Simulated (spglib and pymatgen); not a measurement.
A powder of Ba2(Ni3B2)3 is trigonal.

Simulated powder pattern, Fe Kα, λ = 1.93735 Å (kinematic, ideal powder, no thermal factors, no anomalous dispersion; the 18 strongest lines at most, above 1 %, up to 2θ = 90°):

```
2θ (°)  I/Imax (%)
------  ----------
32.32          6.7
33.68           21
39.05          6.0
40.74           17
45.40          100
46.91           28
47.30           17
52.87          5.7
57.71           11
62.63          5.8
66.24          4.7
66.53          9.6
67.65           33
75.57          6.2
80.69          6.8
83.90           15
83.97          4.7
84.99          6.5
```

Assign Miller indices and find the cell.

Centring R, a = b = 10.0397 Å, c = 14.4878 Å, α = β = 90.00°, γ = 120.00°. Lines: 32.32° (1 1 -2 3), 33.68° (1 0 -1 4), 39.05° (3 0 -3 0), 40.74° (0 2 -2 4), 45.40° (2 2 -4 0), 46.91° (2 1 -3 4), 47.30° (0006), 52.87° (1 1 -2 6), 57.71° (1 3 -4 4), 62.63° (4 0 -4 4), 66.24° (0 1 -1 8), 66.53° (1 4 -5 3)+(4 1 -5 3), 67.65° (2 2 -4 6), 75.57° (3 3 -6 3), 80.69° (2 4 -6 4), 83.90° (6 0 -6 0), 83.97° (3 1 -4 8), 84.99° (5 1 -6 4). The structure behind the pattern has space group R-3c, hexagonal axes (No. 167); the lines alone need not fix it.

Coordinates from mp-29219 of the Materials Project (computed, not measured). By spglib and pymatgen, symprec 0.01 Å.
